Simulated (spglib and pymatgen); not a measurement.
# Ca3WO6: a form to analyse

Space group R-3, hexagonal axes (No. 148); a = b = 9.384 Å, c = 11.001 Å, α = β = 90.00°, γ = 120.00°

```json
[
 {"atom": "Ca", "site": "18f", "symmetry": "1", "x": "0.2697", "y": "0.0414", "z": "0.2942"},
 {"atom": "W", "site": "3a", "symmetry": "-3.", "x": "0.0000", "y": "0.0000", "z": "0.0000"},
 {"atom": "W", "site": "3b", "symmetry": "-3.", "x": "0.0000", "y": "0.0000", "z": "0.5000"},
 {"atom": "O", "site": "18f", "symmetry": "1", "x": "0.1852", "y": "0.0272", "z": "0.0962"},
 {"atom": "O", "site": "18f", "symmetry": "1", "x": "0.1513", "y": "0.1775", "z": "0.3961"}
]
```

Q: With the formal charges Ca +2, W +6, O -2, give the electrostatic site potentials and the Ewald energy per formula unit.

A: Ewald energy -393.90 eV per Ca3WO6 (-38006 kJ/mol). Potentials: Ca (18f) -22.35 V, W (3a) -59.43 V, W (3b) -59.21 V, O (18f at 0.185, 0.027, 0.096) 24.61 V, O (18f at 0.151, 0.178, 0.396) 25.02 V (zero of potential: the cell average). This is the point-charge term alone, without repulsion, polarisation or covalency.

Coordinates from mp-781505 of the Materials Project (computed, not measured). Worked out with spglib and pymatgen to 0.01 Å.
